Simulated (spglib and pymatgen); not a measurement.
```yaml
crystal:
  lattice:
    - [4.09046, 0.00000, 0.00000]
    - [0.00000, 2.03649, 10.68140]
    - [0.00000, -2.03649, 10.68140]
  atoms:
    - { symbol: Y, position: [0.00000, 0.99715, 0.99715] }
    - { symbol: Y, position: [0.00000, 0.33113, 0.33113] }
    - { symbol: Cu, position: [0.50000, 0.77670, 0.77670] }
    - { symbol: Ge, position: [0.00000, 0.71643, 0.71643] }
    - { symbol: Ge, position: [0.00000, 0.60054, 0.60054] }
    - { symbol: Ge, position: [0.50000, 0.45585, 0.45585] }
    - { symbol: Ge, position: [0.50000, 0.88540, 0.88540] }
    - { symbol: Ge, position: [0.50000, 0.09979, 0.09979] }
    - { symbol: Ge, position: [0.50000, 0.21602, 0.21602] }
```

### Question
Convert this structure to an XYZ file.

### Answer

```xyz
9
Lattice="4.0905 0.0000 0.0000 0.0000 2.0365 10.6814 0.0000 -2.0365 10.6814" Properties=species:S:1:pos:R:3 pbc="T T T"
Y      0.0000     0.0000    21.3019
Y      0.0000     0.0000     7.0739
Cu     2.0452     0.0000    16.5925
Ge     0.0000     0.0000    15.3050
Ge     0.0000     0.0000    12.8292
Ge     2.0452     0.0000     9.7382
Ge     2.0452     0.0000    18.9146
Ge     2.0452     0.0000     2.1318
Ge     2.0452     0.0000     4.6148
```

Structure: Materials Project mp-1079213, relaxed with DFT. Analysis: spglib and pymatgen, 0.01 Å.
